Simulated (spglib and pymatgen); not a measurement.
A powder of BaTi$_{2}$As$_{2}$O is tetragonal.

Simulated powder pattern, Mo Kα, λ = 0.71073 Å (kinematic, ideal powder, no thermal factors, no anomalous dispersion; the 18 strongest lines at most, above 1 %, up to 2θ = 45°):

```csv
2θ (°),I/Imax (%)
11.46,31
14.20,27
14.96,100
15.25,43
20.14,38
21.94,20
22.25,14
23.23,10
25.18,47
26.49,9.8
28.63,13
30.18,22
32.45,11
32.60,9.3
36.36,8.4
36.56,12
38.49,12
40.88,9.4
```

Q: What lattice and cell parameters give these lines?

A: Centring P, a = b = 4.065 Å, c = 7.367 Å, α = β = γ = 90.00°. Lines: 11.46° (101), 14.20° (110), 14.96° (102), 15.25° (111), 20.14° (200), 21.94° (113), 22.25° (004), 23.23° (211), 25.18° (212), 26.49° (114), 28.63° (220), 30.18° (204), 32.45° (302), 32.60° (311), 36.36° (313), 36.56° (224), 38.49° (322), 40.88° (216). The structure behind the pattern has space group P4/mmm (No. 123); the lines alone need not fix it.

Coordinates from mp-1018735 of the Materials Project (computed, not measured). Analysis: spglib and pymatgen, 0.01 Å.
